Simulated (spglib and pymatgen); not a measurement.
Cs3W2Cl9 in P6₃/mmc

```cif
data_Cl18Cs6W4
_chemical_formula_sum 'Cs6 W4 Cl18'
_space_group_name_H-M_alt 'P63/mmc'
_space_group_IT_number 194
_space_group_name_Hall '-P 6c 2c'
_cell_length_a 7.55489
_cell_length_b 7.55489
_cell_length_c 18.21011
_cell_angle_alpha 90.000
_cell_angle_beta 90.000
_cell_angle_gamma 120.000
loop_
_atom_site_label
_atom_site_type_symbol
_atom_site_symmetry_multiplicity
_atom_site_Wyckoff_symbol
_atom_site_fract_x
_atom_site_fract_y
_atom_site_fract_z
_atom_site_occupancy
Cs1 Cs 4 f 0.33333 0.66667 0.07229 1
Cs2 Cs 2 b 0.00000 0.00000 0.25000 1
W1 W 4 f 0.66667 0.33333 0.17366 1
Cl1 Cl 6 h 0.50804 0.01608 0.25000 1
Cl2 Cl 12 k 0.36380 0.18190 0.09785 1
```

Q: How many optical modes are there at Γ, of which symmetry, and which show in IR and Raman spectra?

A: Point group 6/mmm, 28 atoms in the primitive cell, 84 modes. Γ = 5A1g + 2A2g + 6B1g + B2g + 6E1g + 8E2g + A1u + 6A2u + 2B1u + 5B2u + 8E1u + 6E2u. Acoustic: A2u + E1u. IR active: 5A2u + 7E1u. Raman active: 5A1g + 6E1g + 8E2g. Silent: 2A2g + 6B1g + B2g + A1u + 2B1u + 5B2u + 6E2u. (Labels as in phonopy's character tables, standard setting.)

The structure is the DFT-relaxed one (GGA, GGA+U or r2SCAN) of Materials Project entry mp-568614. Analysis: spglib and pymatgen, 0.01 Å.
